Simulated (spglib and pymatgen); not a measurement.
**K2NaScF6 structure problem**

A powder of K2NaScF6 is cubic.

Simulated powder pattern, Cu Kα, λ = 1.54184 Å (kinematic, ideal powder, no thermal factors, no anomalous dispersion; the 18 strongest lines at most, above 1 %, up to 2θ = 90°):

```
2θ (°)  I/Imax (%)
------  ----------
17.84           19
20.63          8.0
29.34          100
34.55          2.8
36.14           49
41.97           98
47.21          2.6
52.04           35
55.46          4.1
60.86           52
63.97          2.4
68.99           15
72.88         10.0
76.68           15
79.50          1.9
84.14           17
```

**Question.** What lattice and cell parameters give these lines?

**Answer.** With 1/d² = (h² + k² + l²)/a², the values of sin²θ stand in the ratios 3 : 4 : 8 : 11 : 12 : 16 : 20 : 24 : 27 : 32 : 35 : 40 : 44 : 48 : 51 : 56. Centring F, a = b = c = 8.6097 Å, α = β = γ = 90.00°. Lines: 17.84° (111), 20.63° (200), 29.34° (220), 34.55° (311), 36.14° (222), 41.97° (400), 47.21° (420), 52.04° (422), 55.46° (511)+(333), 60.86° (440), 63.97° (531), 68.99° (620), 72.88° (622), 76.68° (444), 79.50° (551)+(711), 84.14° (642). The structure behind the pattern has space group Fm-3m (No. 225); the lines alone need not fix it.

Structure: Materials Project mp-6058, relaxed with DFT. Worked out with spglib and pymatgen to 0.01 Å.
